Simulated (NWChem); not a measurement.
Species: CH$_{5}$NSi$_{2}$; SMILES N1=C[SiH2][SiH2]1

```xyz
9

C      1.3192    -0.3792     0.0000
N      1.1524     0.8963     0.0000
Si    -0.6461     1.0726     0.0000
Si    -0.3974    -1.2586     0.0000
H      2.3447    -0.8003     0.0000
H     -1.1491     1.7832     1.2134
H     -1.1491     1.7832    -1.2134
H     -0.7098    -2.0800     1.2124
H     -0.7098    -2.0800    -1.2124
```
Atoms are numbered in this order, from 1.

Computed with NWChem. The geometry was optimised at PBE0/def2-SVP. Level MN15/def2-SVP: energy and gradient on several grids; changes count from the extra-fine grid, which is no exact limit either.

### Question
Which is the coarsest grid (xfine; fine; xcoarse; medium; coarse) from which on the energy stays within 100 μHa and each gradient component within 200 μHa/bohr of xfine?

### Answer
medium.
```json
[
 {"grid": "xcoarse", "size of the energy change (μHa)": "20000", "largest change of a gradient component (μHa/bohr)": "2000", "time, medium = 1 (rough)": "about 1"},
 {"grid": "coarse", "size of the energy change (μHa)": "200", "largest change of a gradient component (μHa/bohr)": "400", "time, medium = 1 (rough)": "about 1"},
 {"grid": "medium", "size of the energy change (μHa)": "10", "largest change of a gradient component (μHa/bohr)": "100", "time, medium = 1 (rough)": "about 1"},
 {"grid": "fine", "size of the energy change (μHa)": "< 10", "largest change of a gradient component (μHa/bohr)": "< 30", "time, medium = 1 (rough)": "2"},
 {"grid": "xfine", "size of the energy change (μHa)": "< 10", "largest change of a gradient component (μHa/bohr)": "< 30", "time, medium = 1 (rough)": "3"}
]
```
